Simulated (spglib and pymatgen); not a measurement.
Space group Fd-3m, origin choice 1 (No. 227); a = 7.824 Å, b = 7.824 Å, c = 7.824 Å, α = 90.00°, β = 90.00°, γ = 90.00°

```csv
atom,site,symmetry,x,y,z
La,8b,-43m,0.5000,0.5000,0.5000
Pt,16c,.-3m,0.1250,0.1250,0.1250
```

Question: Expand the sites to the full conventional cell.

Answer: 24 atoms, in fractional coordinates:

```json
[
 {"atom": "La", "x": "0.0000", "y": "0.0000", "z": "0.5000"},
 {"atom": "La", "x": "0.0000", "y": "0.5000", "z": "0.0000"},
 {"atom": "La", "x": "0.2500", "y": "0.2500", "z": "0.7500"},
 {"atom": "La", "x": "0.2500", "y": "0.7500", "z": "0.2500"},
 {"atom": "La", "x": "0.5000", "y": "0.0000", "z": "0.0000"},
 {"atom": "La", "x": "0.5000", "y": "0.5000", "z": "0.5000"},
 {"atom": "La", "x": "0.7500", "y": "0.2500", "z": "0.2500"},
 {"atom": "La", "x": "0.7500", "y": "0.7500", "z": "0.7500"},
 {"atom": "Pt", "x": "0.1250", "y": "0.1250", "z": "0.1250"},
 {"atom": "Pt", "x": "0.1250", "y": "0.3750", "z": "0.3750"},
 {"atom": "Pt", "x": "0.1250", "y": "0.6250", "z": "0.6250"},
 {"atom": "Pt", "x": "0.1250", "y": "0.8750", "z": "0.8750"},
 {"atom": "Pt", "x": "0.3750", "y": "0.1250", "z": "0.3750"},
 {"atom": "Pt", "x": "0.3750", "y": "0.3750", "z": "0.1250"},
 {"atom": "Pt", "x": "0.3750", "y": "0.6250", "z": "0.8750"},
 {"atom": "Pt", "x": "0.3750", "y": "0.8750", "z": "0.6250"},
 {"atom": "Pt", "x": "0.6250", "y": "0.1250", "z": "0.6250"},
 {"atom": "Pt", "x": "0.6250", "y": "0.3750", "z": "0.8750"},
 {"atom": "Pt", "x": "0.6250", "y": "0.6250", "z": "0.1250"},
 {"atom": "Pt", "x": "0.6250", "y": "0.8750", "z": "0.3750"},
 {"atom": "Pt", "x": "0.8750", "y": "0.1250", "z": "0.8750"},
 {"atom": "Pt", "x": "0.8750", "y": "0.3750", "z": "0.6250"},
 {"atom": "Pt", "x": "0.8750", "y": "0.6250", "z": "0.3750"},
 {"atom": "Pt", "x": "0.8750", "y": "0.8750", "z": "0.1250"}
]
```

The structure is the DFT-relaxed one (GGA, GGA+U or r2SCAN) of Materials Project entry mp-912. Analysis: spglib and pymatgen, 0.01 Å.
